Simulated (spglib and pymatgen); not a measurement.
Simulated powder pattern, Cu Kα, λ = 1.54184 Å (kinematic, ideal powder, no thermal factors, no anomalous dispersion; the 14 strongest lines at most, above 1 %, up to 2θ = 90°):

```tsv
2θ (°)	I/Imax (%)
16.29	62
19.45	100
19.63	65
22.77	47
22.96	31
24.23	25
26.63	44
26.67	97
26.93	52
28.10	27
32.11	39
32.52	39
32.71	32
33.45	22
```

Task: Pick the candidate that matches the pattern.
A. MgH12(BrO3)2, C2/m (No. 12), a = 10.5683 Å, b = 7.5554 Å, c = 6.3026 Å, α = γ = 90.00°, β = 93.65°
B. MgMoH2O5, P-1 (No. 2), a = 5.6402 Å, b = 5.8043 Å, c = 6.8788 Å, α = 100.65°, β = 95.14°, γ = 106.13°
C. MoH8(NO2)2, C2/m (No. 12), a = 12.1056 Å, b = 7.2047 Å, c = 7.9587 Å, α = γ = 90.00°, β = 116.41°
D. MgH2(SeO3)2, P2₁/c (No. 14), a = 5.6894 Å, b = 5.3266 Å, c = 10.8008 Å, α = γ = 90.00°, β = 120.94°

Result: B, MgMoH2O5, P-1 (No. 2), a = 5.6402 Å, b = 5.8043 Å, c = 6.8788 Å, α = 100.65°, β = 95.14°, γ = 106.13°

Other candidates: MgH2(SeO3)2, DFT-relaxed, Materials Project mp-697236; MoH8(NO2)2, DFT-relaxed, Materials Project mp-24068; MgH12(BrO3)2, DFT-relaxed, Materials Project mp-1190888.

Coordinates from mp-24620 of the Materials Project (computed, not measured). Analysis: spglib and pymatgen, 0.01 Å.
